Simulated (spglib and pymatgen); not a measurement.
**Cu2H3ClO3: one structure**

```
Cu2H3ClO3
1.0
    3.45837     1.99669     4.66786
   -3.45837     1.99669     4.66786
    0.00000    -3.99339     4.66786
Cu H Cl O
4 6 2 6
Direct
  0.50000   0.50000   0.50000
  0.50000   0.50000   0.00000
  0.00000   0.50000   0.50000
  0.50000   0.00000   0.50000
  0.77191   0.77191   0.17492
  0.22809   0.22809   0.82508
  0.17492   0.77191   0.77191
  0.82508   0.22809   0.22809
  0.77191   0.17492   0.77191
  0.22809   0.82508   0.22809
  0.81163   0.81163   0.81163
  0.18837   0.18837   0.18837
  0.73034   0.35559   0.73034
  0.26966   0.64441   0.26966
  0.73034   0.73034   0.35559
  0.26966   0.26966   0.64441
  0.35559   0.73034   0.73034
  0.64441   0.26966   0.26966
```

Q: Give the reciprocal lattice vectors (with 2π) and the volume of the Brillouin zone.

A: rows in 1/Å:
```
 0.9084   0.5245   0.4487
-0.9084   0.5245   0.4487
 0.0000  -1.0489   0.4487
```

Zone volume 1.283 Å⁻³.

Q: How many irreducible k-points remain of a Γ-centred 6×6×6 mesh, with time reversal?

A: 32 of 216.

The structure is the DFT-relaxed one (GGA, GGA+U or r2SCAN) of Materials Project entry mp-642737. Analysis: spglib and pymatgen, 0.01 Å.
